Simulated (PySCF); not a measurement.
Gas-phase reaction: 3 TaCl₃NH + 3 Cl₂ = 3 TaCl₅ + 2 N + NH₃

Energies from PySCF, thermal terms from the rigid-rotor harmonic-oscillator model, ideal gas at 1 bar. † marks an energy on the PBE0/def2-TZVP geometry and frequencies; other levels use their own. MP2 and CCSD(T) freeze the core. Open shells (unrestricted): N (multiplicity 4); the rest are closed-shell singlets. B3LYP is the form with VWN-RPA correlation. Ta: scalar-relativistic def2 core potential, no spin-orbit coupling. TaCl₃NH: computed as isolated molecules; such fragments, hydroxides, amides, oligomers or adducts are transient or little studied in the gas. MP2 isn't extrapolated to the basis-set limit. CCSD(T) isn't extrapolated to the basis-set limit.

| level | ΔH°(298 K), kJ |
|---|---|
| B3LYP/def2-TZVP† | (withheld) |
| CCSD(T)/def2-SVP† | (withheld) |
| HF/def2-TZVP† | -420 |
| MP2/def2-SVP† | 5 |
| MP2/def2-TZVPP† | 84 |
| PBE/def2-TZVP† | 188 |
| PBE0/def2-QZVP† | 95 |
| PBE0/def2-TZVP | (withheld) |
| r2SCAN/def2-TZVP† | (withheld) |

Q: Some entries are withheld; supply them.

A: 
- B3LYP/def2-TZVP†, ΔH°(298 K), kJ: 140
- CCSD(T)/def2-SVP†, ΔH°(298 K), kJ: -46
- PBE0/def2-TZVP, ΔH°(298 K), kJ: 93
- r2SCAN/def2-TZVP†, ΔH°(298 K), kJ: 9
